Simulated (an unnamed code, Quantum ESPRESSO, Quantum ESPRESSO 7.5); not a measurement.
# Band edges of Ga2O2, 1 layer under strain

How do the band edges of Ga2O2, 1 layer move against the vacuum when the sheet is stretched?

Calculated with Quantum ESPRESSO 7.5; plane-wave DFT, PBE, GBRV ultrasoft pseudopotentials (geometry by the unnamed code with PAW datasets; geometry under PBE).

Most raw output is cut from this account.

### Step 1. The structure

The cell holds 4 atoms: 2 O and 2 Ga. Cell: a = 2.980 Å, b = 2.980 Å, c = 19.100 Å, α = 90.0°, β = 90.0°, γ = 120.0°. It derives from Ga2O2. Vacuum lies along c.

### Step 2. Relaxation with the unnamed code

The geometry comes first, from a plane-wave PAW code, so that the later runs on this slab share one structure.

Input file input.yaml:

```yaml
crystal:
  lattice:
    - [2.9796, 0.0, 0.0]
    - [-1.4898, 2.5804092931, 0.0]
    - [0.0, 0.0, 19.0998328591]
  atoms:
    - { symbol: O, position: [0.3333333333, 0.6666666667, 0.3926735933] }
    - { symbol: Ga, position: [0.0, 0.0, 0.4361250955] }
    - { symbol: Ga, position: [0.0, 0.0, 0.5638749045] }
    - { symbol: O, position: [0.3333333333, 0.6666666667, 0.6073264067] }
kpoints:
  mp_grid: { grid: [12, 12, 1] }
hamiltonian:
  xc: pbe
scf:
  occupations: { method: fermi_dirac, width: 0.05 }
  convergence: { dr2_threshold: 1.0e-08 }
efield:
  axis: 3
  dipole_correction: true
  ramp_position: 0.97
  ramp_width: 0.04
relax:
  f_tol: 0.01
  cell: { fix: [c, alpha, beta] }
output:
  write_potential: true
  write_density: true
  volumetric_format: npy
```

Launch:

```
$ dft run input.yaml --threads 4 --pin off --max-ram 8192MiB --backend cpu --events-out ev --progress --plain --runs-dir out
```

Run time: 10 s. Hardware: 4 threads of Arm Neoverse V2, shared host; peak memory 0.5 GiB; 39 s of CPU time.

Step by step:

```tsv
step	energy less that of the first step (eV)	largest force component (eV/Å)	pressure (GPa)	volume (Å³)
1	0.0000	0.7860	2.64	146.85
2	-0.1607	0.1151	0.48	157.06
3	-0.1625	0.0334	0.05	157.99
4	-0.1624	0.0024	-0.03	158.18
5*	-0.1822	0.0070	0.16	158.18
6	-0.1820	0.0018	0.01	158.80
7*	-0.1827	0.0017	0.02	158.80
```

Relaxation steps marked * repeat the geometry before them on a plane-wave basis chosen anew for their cell, so energy and pressure can jump there.

Forces are held to the 6 operations that the run works with; a distortion that breaks them can't arise in this run.

```tsv
cell as run	before	after	change
a (Å)	2.980	3.098	+4.0 %
b (Å)	2.980	3.098	+4.0 %
```

The atoms that moved most (Å, along periodic axes as changes of fractional coordinates times the final cell, across vacuum about the mean position):

```tsv
atom	dx	dy	dz	length
O1	0.000	0.000	0.064	0.064
O4	0.000	0.000	-0.064	0.064
Ga2	0.000	0.000	-0.032	0.032
Ga3	0.000	0.000	0.032	0.032
```

Final coordinates:

```xyz
4
Lattice="3.0985 0.0000 0.0000 -1.5492 2.6834 0.0000 0.0000 0.0000 19.0998" Properties=species:S:1:pos:R:3
O     0.0000    1.7889    7.5644
Ga    0.0000    0.0000    8.2977
Ga    0.0000    0.0000   10.8021
O     0.0000    1.7889   11.5354
```

Numbers from this step:

- free energy: -8701.6928 eV
- Fermi energy: -1.320 eV
- gap by band count: 1.611 eV
- symmetry operations: 6
- dipole along the normal: -3.39e-5 e·Å
- vacuum level at the upper face over a Fermi level inside the gap: 6.052 eV
- vacuum level at the lower face over a Fermi level inside the gap: 6.051 eV

### Step 3. The script

Under ESM bc1 levels count from the vacuum, or from the mean of the two vacuum levels where the sheet has a dipole, so band edges at unlike strains can be compared.

Level of this step: plane-wave DFT, PBE, GBRV ultrasoft pseudopotentials (Quantum ESPRESSO 7.5).

Input file run.py:

```python
import json
import numpy as np
from ase import Atoms
from ase.calculators.espresso import Espresso, EspressoProfile

profile = EspressoProfile(command='mpirun -n 4 pw.x -nk 4', pseudo_dir='../pseudo')
pseudopotentials = {'Ga': 'ga_pbe_v1.4.uspp.F.UPF', 'O': 'o_pbe_v1.2.uspp.F.UPF'}
system = {'ecutwfc': 40, 'ecutrho': 200, 'occupations': 'smearing', 'smearing': 'fd', 'degauss': 0.002}


def calculator(name, kpts, **extra):
    data = dict(control=dict(tprnfor=True, verbosity='high', disk_io='none'),
                system=system | extra,
                electrons=dict(conv_thr=1e-09, mixing_beta=0.4, mixing_mode='plain',
                               electron_maxstep=100))
    return Espresso(profile=profile, directory=name, pseudopotentials=pseudopotentials, kpts=kpts, input_data=data)


def centre(atoms):
    z = atoms.positions[:, 2]
    atoms.positions[:, 2] -= (z.max() + z.min()) / 2  # ESM wants the slab about z = 0
    return atoms

sheet = Atoms(
    ['O', 'Ga', 'Ga', 'O'],
    scaled_positions=[
        [0.3333333333, 0.6666666667, 0.3960459127],
        [0.0000000000, 0.0000000000, 0.4344390507],
        [0.0000000000, 0.0000000000, 0.5655608617],
        [0.3333333333, 0.6666666667, 0.6039541749]],
    cell=[
        [3.098492285847, 0.000000000000, 0.000000000000],
        [-1.549246142924, 2.683373032974, 0.000000000000],
        [0.000000000000, 0.000000000000, 19.099832859100]],
    pbc=True)

rows = []
for strain in [-0.03, -0.015, 0.0, 0.015, 0.03]:
    atoms = sheet.copy()
    atoms.set_cell(sheet.cell.array * [[1 + strain], [1 + strain], [1]], scale_atoms=True)
    atoms = centre(atoms)
    atoms.calc = calculator(f's{strain:+.3f}', (18, 18, 1), assume_isolated='esm', esm_bc='bc1', nbnd=29)
    energy = atoms.get_potential_energy()
    levels = np.array([atoms.calc.get_eigenvalues(kpt=i) for i in range(len(atoms.calc.get_ibz_k_points()))])
    top, bottom = levels[:, 24].max(), levels[:, 25].min()
    direct = (levels[:, 25] - levels[:, 24]).min()
    rows.append([strain, energy, top, bottom, direct])
    print(f'strain {strain:+.3f}: E = {energy:.5f} eV, valence top {top:.3f}, conduction bottom {bottom:.3f}, '
          f'gap {bottom - top:.3f}, least direct gap {direct:.3f} eV')

x, energy, top, bottom, direct = np.array(rows).T
area = np.linalg.norm(np.cross(*sheet.cell[:2]))
stiffness = np.polyfit(x, energy, 2)[0] / area * 16.0218  # C11 + C12, heights clamped
print(f'valence and conduction edges move by {np.polyfit(x, top, 1)[0]:.2f} and {np.polyfit(x, bottom, 1)[0]:.2f} eV per unit biaxial strain')
print(f'C11 + C12 with clamped heights: {stiffness:.1f} N/m')
json.dump(dict(rows=rows, stiffness=stiffness), open('result.json', 'w'))
```

Launch:

```
$ OMP_NUM_THREADS=1 python run.py
```

Read from the output:

* biaxial stiffness: 253.3 N/m

Band edge from the vacuum level against biaxial strain:

```tsv
biaxial strain (%)	valence top (eV)	conduction bottom (eV)
-3.00	-6.72	-4.95
-1.50	-6.83	-5.14
0.00	-6.94	-5.34
1.50	-6.97	-5.52
3.00	-6.98	-5.70
```

Gap against biaxial strain:

```tsv
biaxial strain (%)	on the mesh (eV)	least direct (eV)
-3.00	1.77	2.64
-1.50	1.69	2.41
0.00	1.61	2.19
1.50	1.45	1.99
3.00	1.28	1.79
```

Table of energy over the lowest by biaxial strain:

```tsv
biaxial strain (%)	energy over the lowest (meV)
-3.00	143
-1.50	37.7
0.00	0
1.50	21.2
3.00	93.4
```

### Step 4. Running the series: LDA, GBRV ultrasoft

Level of this step: plane-wave DFT, LDA, GBRV ultrasoft pseudopotentials (Quantum ESPRESSO 7.5).

run.py is the input of step 3 with these lines changed:

```diff
@@ -6,3 +6,3 @@
 profile = EspressoProfile(command='mpirun -n 4 pw.x -nk 4', pseudo_dir='../pseudo')
-pseudopotentials = {'Ga': 'ga_pbe_v1.4.uspp.F.UPF', 'O': 'o_pbe_v1.2.uspp.F.UPF'}
+pseudopotentials = {'Ga': 'ga_lda_v1.4.uspp.F.UPF', 'O': 'o_lda_v1.2.uspp.F.UPF'}
 system = {'ecutwfc': 40, 'ecutrho': 200, 'occupations': 'smearing', 'smearing': 'fd', 'degauss': 0.002}
```

Launch:

```
$ OMP_NUM_THREADS=1 python run.py
```

Numbers from this step:

| Quantity | Value |
| --- | --- |
| biaxial stiffness | 234.4 N/m |

Table of band edge from the vacuum level by biaxial strain:

```tsv
biaxial strain (%)	valence top (eV)	conduction bottom (eV)
-3.00	-7.11	-5.42
-1.50	-7.22	-5.62
0.00	-7.31	-5.81
1.50	-7.32	-6.00
3.00	-7.33	-6.18
```

Gap against biaxial strain:

```tsv
biaxial strain (%)	on the mesh (eV)	least direct (eV)
-3.00	1.69	2.53
-1.50	1.61	2.31
0.00	1.50	2.09
1.50	1.33	1.89
3.00	1.16	1.69
```

The energy over the lowest by biaxial strain:

```tsv
biaxial strain (%)	energy over the lowest (meV)
-3.00	0
-1.50	1.48
0.00	65.8
1.50	185
3.00	351
```

### Step 5. A check by hand

Under equal strain ε in the plane, E = A (C11 + C12) ε². From the points at ±1.5 %: d²E/dε² = (37.71 + 21.15 − 2 × 0.00) meV / 0.015² = 262 eV, and 262/(2 × 8.314 Å²) × 16.02 = 252 N/m.

### Step 6. What came out

| Item | Value |
| --- | --- |
| C11 + C12, heights clamped, PBE, GBRV ultrasoft | 253 N/m |
| gap on the mesh at zero strain, PBE, GBRV ultrasoft | 1.61 eV |
| valence top below the vacuum at zero strain, PBE, GBRV ultrasoft | 6.94 eV |
| shift of the conduction bottom per unit biaxial strain, PBE, GBRV ultrasoft | -12.6 eV |
| C11 + C12, heights clamped, LDA, GBRV ultrasoft | 234 N/m |
| gap on the mesh at zero strain, LDA, GBRV ultrasoft | 1.50 eV |
| valence top below the vacuum at zero strain, LDA, GBRV ultrasoft | 7.31 eV |
| shift of the conduction bottom per unit biaxial strain, LDA, GBRV ultrasoft | -12.7 eV |

**Reading.** The sheet's biaxial stiffness comes to 253 N/m and its gap at zero strain to 1.61 eV (PBE, GBRV ultrasoft). From −3 % to +3 % the gap on the mesh goes from 1.77 to 1.28 eV; it is indirect at every strain. The valence top bends along the series, so the script's straight-line slope describes it poorly. Heights are clamped under strain, which makes a sheet with several atomic planes too stiff. Zero strain is the PBE cell; under LDA the energy is lowest near -2.4 %, so its stiffness is taken away from its own minimum. Semilocal gaps are too small. Spin-orbit coupling is left out; depending on the atoms that carry the levels of interest, it can split and shift them by some tens of meV.

[Logs are printed without paths, hosts, clocks, repeated set-up lines and the standing remarks that a program may print on its own settings, such as how far it seeks lower states.]

[Hosts, paths, dates, database ids (printed as entryN), source tags and the programs' standing remarks are cut or masked in the printed files.]

[Maps of the electrostatic potential energy from the unnamed code leave out the sawtooth potential of an applied field or a dipole correction, so their vacuum need not be flat; planar profiles and work functions include it.]
